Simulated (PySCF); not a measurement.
Gas-phase reaction: 2 TiCl₃NH₂ + Cl₂ ⇌ 2 TiCl₄ + 2 H₂ + N₂

Method: PySCF energies plus ideal-gas RRHO corrections (1 bar). † marks an energy on the PBE0/def2-TZVP geometry and frequencies; other levels use their own. CCSD(T) freezes the core. 6-31G* has spherical d functions here. All species are closed-shell singlets. B3LYP is the form with VWN-RPA correlation. TiCl₃NH₂: computed as isolated molecules; such fragments, hydroxides, amides, oligomers or adducts are transient or little studied in the gas. CCSD(T) isn't extrapolated to the basis-set limit. The harmonic model lacks anharmonicity and excited electronic states, which grow with temperature; levels with a mode under 35 cm⁻¹ are left out. Soft modes under 120 cm⁻¹ make the harmonic entropy rough for TiCl₃NH₂, TiCl₄. Warning, large T1 diagnostic: TiCl₄, TiCl₃NH₂ (CCSD(T)/def2-SVP†).

```tsv
level	ΔE electronic, kJ	ΔH°(298 K), kJ	ΔS°(298 K), J/K	ΔG°(2500 K), kJ
B3LYP/6-31G*	-167	-211	156	-600
B3LYP/def2-TZVP†	-166	-210	154	-595
BLYP/def2-TZVP†	-190	-234	154	-619
CCSD(T)/def2-SVP†	-222	-266	154	-651
PBE/def2-SVP	-153	-195	155	-578
PBE0/def2-QZVP†	-120	-165	154	-549
PBE0/def2-SVP†	-131	-175	154	-560
r2SCAN/def2-TZVP†	-161	-206	154	-590
```
ΔH° is lowest at CCSD(T)/def2-SVP† and highest at PBE0/def2-QZVP†. No reference value is set beside these.
